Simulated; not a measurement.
**Input and output of a self-consistent single point for Tl₅Se₂I (I4/mcm, 16 atoms in the cell) (unnamed code)**

Computed with PBEsol, default PAW files made with PBE (plane waves; the unnamed code).

Input:

Input for the unnamed code:
```yaml
crystal:
  lattice:
    - [-4.459000, 4.459000, 7.021947]
    - [4.459000, -4.459000, 7.021947]
    - [4.459000, 4.459000, -7.021947]
  atoms:
    - { symbol: Tl, position: [0.281150, 0.493170, 0.500000] }
    - { symbol: Tl, position: [0.718850, 0.506830, 0.500000] }
    - { symbol: Tl, position: [0.493170, 0.993170, 0.212020] }
    - { symbol: Tl, position: [0.506830, 0.006830, 0.787980] }
    - { symbol: Tl, position: [0.993170, 0.781150, 0.500000] }
    - { symbol: Tl, position: [0.006830, 0.218850, 0.500000] }
    - { symbol: Tl, position: [0.781150, 0.281150, 0.787980] }
    - { symbol: Tl, position: [0.218850, 0.718850, 0.212020] }
    - { symbol: Tl, position: [0.000000, 0.000000, 0.000000] }
    - { symbol: Tl, position: [0.500000, 0.500000, 0.000000] }
    - { symbol: Se, position: [0.837500, 0.337500, 0.175000] }
    - { symbol: Se, position: [0.162500, 0.662500, 0.825000] }
    - { symbol: Se, position: [0.337500, 0.162500, 0.500000] }
    - { symbol: Se, position: [0.662500, 0.837500, 0.500000] }
    - { symbol: I, position: [0.250000, 0.250000, 0.000000] }
    - { symbol: I, position: [0.750000, 0.750000, 0.000000] }
basis:
  ecutwfc: 420.0 eV
kpoints:
  mp_grid: { grid: [3, 3, 3] }
hamiltonian:
  xc: pbesol
  pseudopotentials: { kind: paw }
scf:
  occupations: { method: fixed }
output:
  forces: true
  eigenvalues: true
  stress: true
```

Log, with long lists cut:

```
WARN dft: RAYON_NUM_THREADS=1 ignored (pool sized by the plan → 1); use --threads N
Pseudopotentials: kind: paw
Pseudopotential: Tl, paw, valence charge 13
Pseudopotential: Se, paw, valence charge 16
Pseudopotential: I, paw, valence charge 17
Crystal: 16 atoms, lattice volume = 558.461 Å³
Basis set: ecut = 420 eV, 10931 PW (Γ), exchange–correlation on 128×128×128 points (8 copies of the dense FFT grid, shifted against one another)
Bands: 137, of which v1, the nominal top of the filled ones, is band 114 counted from 1 (113 counted from 0)
Symmetry: 16 space group operations
Space group: I4/mcm (ITA 140), of the structure as read, at distance tolerance 8.2e-5 Å
k-points: 6 of 27
PAW frozen core: Tl, regenerated for the run's functional, and the local potential with it
PAW frozen core: Se, regenerated for the run's functional, and the local potential with it
PAW frozen core: I, regenerated for the run's functional, and the local potential with it
Initial density: superposition of atomic densities (neutral atoms: chi_scale 0, normalization atom), corrected by the library's trained network
Initial wavefunctions: pseudopotential atomic-orbital guess
Eigensolver: davidson
Functional: x = pbesol(κ = 0.804, μ = 0.12345679012345678), c = pbesol(β = 0.046)
SCF iter   1: F=—  HF=-149524.000854 eV  |F-HF|=—  |Δ(HF+E_count)|=         —  Δρ=4.01e-3  dr2=2.15e-1  ethr=1.77e-3  ⟨swp⟩=5.0  Hψ=2532  notcnv=0  defer=118
all-band conjugate gradients solve this SCF's bands
preconditioner: auto → Resta (q_TF=auto, 2.350 Å⁻¹)
SCF iter   2: F=—  HF=-149523.936868 eV  |F-HF|=—  |Δ(HF+E_count)|=   6.40e-2  Δρ=1.36e-3  dr2=1.52e-2  ethr=9.45e-5  ⟨swp⟩=2.0  Hψ=1448  notcnv=0  defer=126
SCF iter   3: F=—  HF=-149523.933962 eV  |F-HF|=—  |Δ(HF+E_count)|=   2.91e-3  Δρ=6.28e-4  dr2=3.06e-3  ethr=6.67e-6  ⟨swp⟩=2.0  Hψ=1412  notcnv=0  defer=126
SCF iter   4: F=—  HF=-149523.934129 eV  |F-HF|=—  |Δ(HF+E_count)|=   1.67e-4  Δρ=2.22e-4  dr2=2.55e-4  ethr=1.34e-6  ⟨swp⟩=2.2  Hψ=946  notcnv=0  defer=126
SCF iter   5: F=—  HF=-149523.934295 eV  |F-HF|=—  |Δ(HF+E_count)|=   1.66e-4  Δρ=3.87e-5  dr2=9.08e-6  ethr=1.12e-7  ⟨swp⟩=2.0  Hψ=884  notcnv=0  defer=117
SCF iter   6: F=—  HF=-149523.934326 eV  |F-HF|=—  |Δ(HF+E_count)|=   3.12e-5  Δρ=9.89e-6  dr2=9.83e-7  ethr=3.98e-9  ⟨swp⟩=2.0  Hψ=1400  notcnv=0  defer=114
SCF iter   7: F=-149523.934327 eV  HF=-149523.934326 eV  |F-HF|=3.80e-8  |Δ(HF+E_count)|=   5.07e-7  Δρ=3.35e-6  dr2=9.76e-8  ethr=4.39e-11  ⟨swp⟩=12.7  Hψ=5627  notcnv=0
SCF 1 converged in 7 iterations: F = -149523.934327 eV  dr2 = 9.76e-8
SCF converged after 7 iterations
Free energy (F): -149523.934327 eV
Harris-Foulkes:  -149523.934326 eV  (|F-HF|=3.80e-8)
Internal energy: -149523.934327 eV  (E = F + TS)
E sigma→0 (E₀):  -149523.934327 eV
Fermi energy:    6.540554 eV
--- Per-component energies (eV) ---
  E_band       = -2664.257332
  E_kinetic    = 4161.133595
  E_local      = -25228.626355  (includes V_loc(G=0)·N_el)
  E_nonlocal   = 648.130016
  E_hartree    = 11246.417372
  E_xc         = -2950.367794
  E_vxc        = -2061.831412  (∫ρ·V_xc dr)
  E_paw        = -117104.449654  (= ΣΔE_a)
  E_vpaw       = -2675.924518  (= ΣTr[D̂ρ^β])
  E_aug_tail   = -0.002000  (compensation charges beyond the density's cutoff)
  E_ewald      = -20301.410243
  E_core_change = 5.240736  (= ΣΔE_core)
  E_smearing   = -0.000000  (= −TS)
  E_closure    = -0.000000  (closes the sum)
  Σ components = -149523.934327   (vs F -149523.934327, Δ=0.00e0)
--- Forces (eV/Å), atoms counted from 1 ---
  atom   1  Tl    -0.00883553     0.00883553    -0.21832114
  atom   2  Tl     0.00883553    -0.00883553     0.21832114
  atom   3  Tl    -0.00883553    -0.00883553    -0.21832114
  atom   4  Tl     0.00883553     0.00883553     0.21832114
  atom   5  Tl     0.00883553    -0.00883553    -0.21832114
  atom   6  Tl    -0.00883553     0.00883553     0.21832114
  atom   7  Tl     0.00883553     0.00883553    -0.21832114
  atom   8  Tl    -0.00883553    -0.00883553     0.21832114
  atom   9  Tl     0.00000000     0.00000000     0.00000000
  atom  10  Tl     0.00000000    -0.00000000     0.00000000
  atom  11  Se    -0.02209258    -0.02209258     0.00000000
  atom  12  Se     0.02209258     0.02209258     0.00000000
  atom  13  Se     0.02209258    -0.02209258     0.00000000
  atom  14  Se    -0.02209258     0.02209258     0.00000000
  atom  15  I     -0.00000000     0.00000000     0.00000000
  atom  16  I      0.00000000     0.00000000     0.00000000
  max |Σ_I F_I| component: 1.67e-16 eV/Å
--- Stress (GPa, compression-positive) ---
       -2.657896       0.000000       0.000000
        0.000000      -2.657896      -0.000000
        0.000000      -0.000000      -2.363133
  P = ⅓ Tr σ = -2.5596 GPa (-25.596 kbar)
  The stress holds the Pulay correction. Without it, at fixed plane waves, as pw.x and ABINIT print it: P = -2.5846 GPa
--- Band table (eV; the first three rows and the last of 6) ---
  k-point 0: bands = ["-40.1944", "-40.1943", "-40.1943", "-40.1943", "-40.1896", "-40.1896", "-40.1896", "-40.1896", "-40.1865", "-40.1865", "-40.1865", "-40.1865", "-40.1678", "-40.1678", "-40.1678", "-40.1678", "-40.1677", "-40.1677", "-40.1677", [...]
  k-point 1: bands = ["-40.1943", "-40.1943", "-40.1943", "-40.1943", "-40.1896", "-40.1896", "-40.1896", "-40.1896", "-40.1865", "-40.1865", "-40.1865", "-40.1865", "-40.1678", "-40.1678", "-40.1678", "-40.1678", "-40.1677", "-40.1677", "-40.1677", [...]
  k-point 2: bands = ["-40.1943", "-40.1943", "-40.1943", "-40.1943", "-40.1896", "-40.1896", "-40.1896", "-40.1896", "-40.1865", "-40.1865", "-40.1865", "-40.1865", "-40.1678", "-40.1678", "-40.1678", "-40.1678", "-40.1677", "-40.1677", "-40.1677", [...]
  k-point 5: bands = ["-40.1943", "-40.1943", "-40.1943", "-40.1943", "-40.1896", "-40.1896", "-40.1896", "-40.1896", "-40.1865", "-40.1865", "-40.1865", "-40.1865", "-40.1678", "-40.1678", "-40.1678", "-40.1678", "-40.1677", "-40.1677", "-40.1677", [...]
```

The run converged in 7 iterations.

The starting cell comes from a database of computed structures (which also holds hypothetical and non-ambient phases and stackings), without a prior relaxation at this level. Its lattice was rescaled by a random factor within 2.5 % of one. Spin-orbit coupling is off. The unnamed code's pressure includes its estimate of the finite-basis (Pulay) stress.

Cost on one core of a shared machine: roughly 30 s.
